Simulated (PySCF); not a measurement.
Gas-phase reaction: 4 SiCl₃ + 3 SiH₄ + Si ⇌ 4 H₃SiSiCl₃

Computed with PySCF and rigid-rotor harmonic-oscillator thermochemistry at 1 bar. † marks an energy on the PBE0/def2-TZVP geometry and frequencies; other levels use their own. MP2 and CCSD(T) freeze the core. 6-31G* has spherical d functions here. Open shells (unrestricted): SiCl₃ (multiplicity 2), Si (multiplicity 3, electronic degeneracy 9); the rest are closed-shell singlets. Spin-orbit splitting is ignored; it lowers the true energy and changes the entropy of Si. B3LYP is the form with VWN-RPA correlation. H₃SiSiCl₃: computed as isolated molecules; such fragments, hydroxides, amides, oligomers or adducts are transient or little studied in the gas. MP2 isn't extrapolated to the basis-set limit; its ΔH°(298 K) is -993.5 kJ in def2-SVP and -1047.9 kJ in def2-TZVPP. CCSD(T) isn't extrapolated to the basis-set limit. The harmonic model lacks anharmonicity and excited electronic states, which grow with temperature; levels with a mode under 35 cm⁻¹ are left out. Internal rotation in H₃SiSiCl₃ is treated as a harmonic vibration of one conformer, which makes the entropy rough.

```csv
level,"ΔE electronic, kJ","ΔH°(298 K), kJ","ΔS°(298 K), J/K","ΔG°(1400 K), kJ"
B3LYP/6-31G*,-968,-948,-567,-204
CCSD(T)/def2-SVP†,-991,-972,-557,-245
HF/def2-TZVP†,-764,-746,-557,-18
MP2/def2-TZVPP†,-1067,-1048,-557,-321
PBE/def2-TZVP†,-1010,-991,-557,-264
PBE0/def2-QZVP†,-1027,-1009,-557,-281
PBE0/def2-TZVP,-1032,-1013,-557,-286
LDA/def2-TZVP†,-1182,-1164,-557,-436
ωB97M-V/def2-TZVP†,-1082,-1063,-557,-336
```
ΔH° is lowest at LDA/def2-TZVP† and highest at HF/def2-TZVP†. No reference value is set beside these.
